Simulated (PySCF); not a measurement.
HNa, triplet, at the geometry of the source list (a higher spin typed on purpose: for a closed-shell molecule this is an excited state), with bond 2-1 at 2.4 times its length; CASSCF(6,6)+NEVPT2/cc-pVDZ (PySCF).

PySCF was given this input:
```python
from pyscf import gto, scf, mcscf, mrpt
import numpy

mol = gto.Mole()
mol.atom = '''
    Na    0.457000    0.116400   -0.622400
    H    -1.736600   -0.442320    2.365120
'''
mol.basis = 'cc-pvdz'
mol.charge = 0
mol.spin = 2
mol.verbose = 3
mol.build()

mf = scf.ROHF(mol)
mf.kernel()
mc = mcscf.CASSCF(mf, 6, 6)
mc.fix_spin_(ss=2.0)
mc.kernel()
occ = numpy.linalg.eigvalsh(mc.fcisolver.make_rdm1(mc.ci, mc.ncas, mc.nelecas))[::-1]
ss = mc.fcisolver.spin_square(mc.ci, mc.ncas, mc.nelecas)[0]
print('natural occupations', occ.round(4), ' <S^2>', round(ss, 4))
e2 = mrpt.NEVPT(mc).kernel()
print('E(NEVPT2) = %.10f' % (mc.e_tot + e2))
```

What the program printed (banner, timings and long lists left out):

```
converged SCF energy = -162.350272342477
CASSCF energy = -162.350592399286
CASCI E = -162.350592399286  E(CI) = -15.4365304738993  S^2 = 2.0000000
natural occupations [1.9999e+00 1.9999e+00 1.0000e+00 1.0000e+00 1.0000e-04 1.0000e-04]  <S^2> 2.0
Sr    (-1)',   E = -0.00014611523896
Si    (+1)',   E = -0.00007456126987
Sijrs (0)  ,   E = -0.00009680063353
Sijr  (+1) ,   E = -0.00003802223500
Srsi  (-1) ,   E = -0.00005557209151
Srs   (-2) ,   E = -0.00008626248780
Sij   (+2) ,   E = -0.00000324715630
Sir   (0)' ,   E = -0.00043621694825
Nevpt2 Energy = -0.000936798061219
E(NEVPT2) = -162.3515291973
```
